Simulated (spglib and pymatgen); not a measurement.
A powder of Gd(SiRh)₂ is tetragonal.

Simulated powder pattern, Cu Kα, λ = 1.54184 Å (kinematic, ideal powder, no thermal factors, no anomalous dispersion; the 18 strongest lines at most, above 1 %, up to 2θ = 90°):

```
2θ (°)  I/Imax (%)
------  ----------
17.72          4.0
23.68           27
34.82           30
35.87           18
36.10          100
44.70           36
48.27          3.9
50.86           11
51.20          7.2
57.88           14
58.60           17
64.62           17
65.07           11
70.00          8.2
75.97          3.1
76.04          3.6
76.60          7.6
76.74           21
```

Index the lines and give the lattice centring and cell parameters.

Centring I, a = 4.0542 Å, b = 4.0542 Å, c = 10.0127 Å, α = 90.00°, β = 90.00°, γ = 90.00°. Lines: 17.72° (002), 23.68° (101), 34.82° (103), 35.87° (004), 36.10° (112), 44.70° (200), 48.27° (114), 50.86° (105), 51.20° (211), 57.88° (213), 58.60° (204), 64.62° (116), 65.07° (220), 70.00° (215), 75.97° (303), 76.04° (008), 76.60° (224), 76.74° (312). The structure behind the pattern has space group I4/mmm (No. 139); the lines alone need not fix it.

The structure is the DFT-relaxed one (GGA, GGA+U or r2SCAN) of Materials Project entry mp-21240. Analysis: spglib and pymatgen, 0.01 Å.
